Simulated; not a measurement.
An input for the program (WSe2 (P6_3/mmc)):

```yaml
crystal:
  lattice:
    - [3.29, 0.0, 0.0]
    - [-1.645, 2.8492235785, 0.0]
    - [0.0, 0.0, 12.97]
  atoms:
    - { symbol: W, position: [0.3333333333, 0.6666666667, 0.25] }
    - { symbol: W, position: [0.6666666667, 0.3333333333, 0.75] }
    - { symbol: Se, position: [0.3333333333, 0.6666666667, 0.621] }
    - { symbol: Se, position: [0.6666666667, 0.3333333333, 0.121] }
    - { symbol: Se, position: [0.3333333333, 0.6666666667, 0.879] }
    - { symbol: Se, position: [0.6666666667, 0.3333333333, 0.379] }
kpoints:
  mp_grid: { grid: [6, 6, 2] }
hamiltonian:
  xc: pbe
scf:
  occupations: { method: fixed }
gw:
  n_empty_bands: 83
  ecut_chi: 110
  qp_bands: [v1, c1]
  qp_kpoints: []
  bse:
    transition_bands: [v2, c2]
    qp_source: scissors
    spin: singlet
    broadening: 0.1
    e_max: 4
    de: 0.05
    n_excitons: 8
    scissors: 0.389
```

The database entry behind the starting cell differs from later determinations by our own check (a about 0.2 % long), so it need not match the best structure at ambient conditions.

```sh
dft run input.yaml --threads 4 --pin off --max-ram 138240MiB --backend cuda --events-out ev --progress --plain --runs-dir out --devices 1 --max-vram 26GiB  # rebuilt from the run's record
```

Estimate wall time and host memory on 1 × NVIDIA H100 80GB HBM3 (shared by 3 runs) with 4 threads of AMD EPYC 7R13 (Zen 3), shared host.

It took 20 s; on shared hardware allow 10 s to 40 s. Peak host memory was 1.4 GiB. The sizes that set the cost: 2419 plane waves a state, 14 irreducible k points, 129 bands summed, 317 plane waves in the screening, 292 rows in the electron-hole matrix and 6 SCF cycles.

The matrix is small, so building the kernel's matrix elements and any screening outweighs its diagonalisation.

[Paths, hosts, dates, memory and timing lines, banners, echoed tables and standing remarks are left out of the program output.]

[Logs are printed without paths, hosts, clocks, repeated set-up lines and the standing remarks that a program may print on its own settings, such as how far it seeks lower states.]

[Runs of the session that timed out or met a known fault of the program may be left out.]

[Cells called generated may have been cut or substituted from an entry of the Crystallography Open Database or the Materials Project.]

[Hosts, paths, dates, database ids (printed as entryN), source tags and the programs' standing remarks are cut or masked in the printed files.]
